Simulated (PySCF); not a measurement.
Isomers of C3H8O. Gas-phase values, no solvent. One relaxed conformer stands for each flexible species; it need not be the lowest. Strings in code marks are SMILES.

The numbers are results of PBE-D3(BJ)/def2-TZVP // B3LYP-D3(BJ)/def2-TZVP run with PySCF 2.14.0, not measurements. 

```json
[
 {"species": "`CCOC` (C–C–O–C torsion 73°)", "HOMO–LUMO gap (eV)": "6.28", "HOMO (eV)": "-5.73"},
 {"species": "`CCCO` (C–C–C–O torsion -178°, C–C–O–H torsion -59°)", "HOMO–LUMO gap (eV)": "6.34", "HOMO (eV)": "-6.10"},
 {"species": "`C(C)(C)O` (C–C–O–H torsion 178°)", "HOMO–LUMO gap (eV)": "6.23", "HOMO (eV)": "?"}
]
```

Task: What belongs in the gaps?

Result: 
- `C(C)(C)O` (C–C–O–H torsion 178°), HOMO (eV): -6.09
